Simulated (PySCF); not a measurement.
Gas-phase reaction: Cl₂ + H₂ → 2 HCl

Computed with PySCF (xtb for GFN2) and rigid-rotor harmonic-oscillator thermochemistry at 1 bar. Table values come from the NASA 1993 polynomials. † marks an energy on the PBE0/def2-TZVP geometry and frequencies; other levels use their own. MP2 freezes the core. All species are closed-shell singlets. MP2 isn't extrapolated to the basis-set limit.

Levels: a) PBE/def2-SVP; b) MP2/def2-TZVPP†; c) MP2/def2-SVP†; d) GFN2-xTB.

Q: Order the levels by the distance of their ΔH°(298 K) from the table for this reaction, closest first.

A: a (+4 kJ), b (-15 kJ), c (-35 kJ), d (+74 kJ)

The table gives -185 kJ. The order holds for this reaction alone, and for the 1993 entries, some of which have been revised since.
